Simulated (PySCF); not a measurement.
Gas-phase reaction: Si₂H₆ + 2 SiHCl₂ + 4 H = 4 SiH₃Cl

Method: PySCF energies plus ideal-gas RRHO corrections (1 bar). † marks an energy on the PBE0/def2-TZVP geometry and frequencies; other levels use their own. MP2 freezes the core. Open shells (unrestricted): SiHCl₂ (multiplicity 2), H (multiplicity 2); the rest are closed-shell singlets. B3LYP is the form with VWN-RPA correlation. SiHCl₂: computed as isolated molecules; such fragments, hydroxides, amides, oligomers or adducts are transient or little studied in the gas. MP2 isn't extrapolated to the basis-set limit; its ΔH°(298 K) is -1116.6 kJ in def2-SVP and -1158.0 kJ in def2-TZVPP. The harmonic model lacks anharmonicity and excited electronic states, which grow with temperature; levels with a mode under 35 cm⁻¹ are left out. Internal rotation in Si₂H₆ is treated as a harmonic vibration of one conformer, which makes the entropy rough.

ΔH° and ΔS° at 298 K: B3LYP/def2-TZVP† -1192 kJ, -323 J/K; MP2/def2-TZVPP† -1158 kJ, -323 J/K; PBE0/def2-QZVP† -1133 kJ, -323 J/K; PBE0/def2-TZVP -1131 kJ, -323 J/K.

Problem. With the heat capacities included, give log10 K (1 bar) at 600, 1000, 1600, 1800, 2000 K from B3LYP/def2-TZVP†, MP2/def2-TZVPP†, PBE0/def2-QZVP†, PBE0/def2-TZVP.

Solution. 
```csv
T (K),B3LYP/def2-TZVP†,MP2/def2-TZVPP†,PBE0/def2-QZVP†,PBE0/def2-TZVP
600,86.2,83.3,81.1,80.9
1000,43.9,42.1,40.8,40.6
1600,19.8,18.6,17.8,17.7
1800,15.3,14.3,13.6,13.5
2000,11.7,10.8,10.1,10.1
```
